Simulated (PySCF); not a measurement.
Gas-phase reaction: TiBr4 + 2 Cl2 = TiCl4 + 2 Br2

Energies from PySCF, thermal terms from the rigid-rotor harmonic-oscillator model, ideal gas at 1 bar. † marks an energy on the PBE0/def2-TZVP geometry and frequencies; other levels use their own. MP2 and CCSD(T) freeze the core. 6-31G* has spherical d functions here. All species are closed-shell singlets. B3LYP is the form with VWN-RPA correlation. Br: all electrons, no relativistic terms. MP2 isn't extrapolated to the basis-set limit; its ΔH°(298 K) is -139.5 kJ in def2-SVP and -119.5 kJ in def2-TZVPP. CCSD(T) isn't extrapolated to the basis-set limit. The harmonic model lacks anharmonicity and excited electronic states, which grow with temperature; levels with a mode under 35 cm⁻¹ are left out. Soft modes under 120 cm⁻¹ make the harmonic entropy rough for TiBr4, TiCl4. Warning, large T1 diagnostic: TiCl4 (CCSD(T)/def2-SVP†).

| level | ΔE electronic, kJ | ΔH°(298 K), kJ | ΔS°(298 K), J/K | ΔG°(1600 K), kJ |
|---|---|---|---|---|
| B3LYP/6-31G* | -176 | -176 | -1 | -174 |
| BLYP/def2-TZVP† | -164 | -164 | -2 | -162 |
| CCSD(T)/def2-SVP† | -163 | -162 | -2 | -160 |
| MP2/def2-SVP† | -140 | -139 | -2 | -137 |
| MP2/def2-TZVPP† | -120 | -120 | -2 | -117 |
| PBE/def2-TZVP† | -152 | -152 | -2 | -150 |
| PBE0/def2-TZVP | -156 | -156 | -2 | -153 |
| LDA/def2-TZVP† | -143 | -143 | -2 | -140 |
| ωB97X-V/def2-TZVP† | -166 | -166 | -2 | -163 |
ΔH° is lowest at B3LYP/6-31G* and highest at MP2/def2-TZVPP†. No reference value is set beside these.
